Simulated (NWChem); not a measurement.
```tsv
	SMILES	formula	geometry optimised at
A	C=[CH][GaH][Cl]	C2H4ClGa	PBE0/def2-SVP
B	C[S][Cu]<-[OH2]	CH5CuOS	PBE0/def2-SVP
C	S(C)[SiH2]F	CH5FSSi	B3LYP/6-31G* (spherical d)
D	C[C@H]1N=CB1F	C3H5BFN	PBE0/def2-SVP
```

Q: Rank by dipole moment, lowest first, as NWChem gives it at SCAN/def2-SVP. Flexible species stand in one conformer each, which need not be the lowest.

A: D (0.68 D), C (1.76 D), A (2.35 D), B (7.34 D)
